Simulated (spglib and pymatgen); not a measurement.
TiCl3 in C2/m

Space group C2/m (No. 12); a = 6.1318 Å, b = 10.5427 Å, c = 19.3379 Å, α = γ = 90.00°, β = 90.25°

```json
[
 {"atom": "Ti", "site": "8j", "symmetry": "1", "x": "0.3176", "y": "0.3405", "z": "0.3345"},
 {"atom": "Ti", "site": "4g", "symmetry": "2", "x": "0.0000", "y": "0.3405", "z": "0.0000"},
 {"atom": "Cl", "site": "8j", "symmetry": "1", "x": "0.3225", "y": "0.3229", "z": "0.0717"},
 {"atom": "Cl", "site": "8j", "symmetry": "1", "x": "0.4946", "y": "0.1770", "z": "0.2630"},
 {"atom": "Cl", "site": "4i", "symmetry": "m", "x": "0.0356", "y": "0.0000", "z": "0.7407"},
 {"atom": "Cl", "site": "4i", "symmetry": "m", "x": "0.3303", "y": "0.0000", "z": "0.5905"},
 {"atom": "Cl", "site": "4i", "symmetry": "m", "x": "0.3505", "y": "0.0000", "z": "0.0748"},
 {"atom": "Cl", "site": "8j", "symmetry": "1", "x": "0.1407", "y": "0.1768", "z": "0.4060"}
]
```

Problem. How many optical modes are there at Γ, of which symmetry, and which show in IR and Raman spectra?

Solution. Point group 2/m, 24 atoms in the primitive cell, 72 modes. Γ = 19Ag + 17Bg + 16Au + 20Bu. Acoustic: Au + 2Bu. IR active: 15Au + 18Bu. Raman active: 19Ag + 17Bg. Silent: none. (Labels as in phonopy's character tables, standard setting.)

Coordinates from mp-571377 of the Materials Project (computed, not measured). Analysis: spglib and pymatgen, 0.01 Å.
